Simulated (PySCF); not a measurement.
Gas-phase reaction: SrCl2 + Sr = 2 SrCl

Energies from PySCF, thermal terms from the rigid-rotor harmonic-oscillator model, ideal gas at 1 bar. 'Table' is the NASA 1993 thermochemical table (part measured, part estimated). † marks an energy on the PBE0/def2-TZVP geometry and frequencies. MP2 and CCSD(T) freeze the core. Open shells (unrestricted): SrCl (multiplicity 2); the rest are closed-shell singlets. Sr: scalar-relativistic def2 core potential, no spin-orbit coupling. MP2 isn't extrapolated to the basis-set limit. CCSD(T) isn't extrapolated to the basis-set limit. The table's entry may be an old estimate for SrCl2, SrCl (not checked at source).

| level | ΔH°(298 K), kJ |
|---|---|
| table | 61.5 |
| CCSD(T)/def2-TZVPP† | 66.3 |
| HF/def2-TZVP† | … |
| M06-2X/def2-TZVP† | … |
| MP2/def2-TZVPP† | … |
| PBE0/def2-SVP† | 46.8 |

Fill in the missing entries.


- HF/def2-TZVP†, ΔH°(298 K), kJ: 10.5
- M06-2X/def2-TZVP†, ΔH°(298 K), kJ: 61.7
- MP2/def2-TZVPP†, ΔH°(298 K), kJ: 59.9
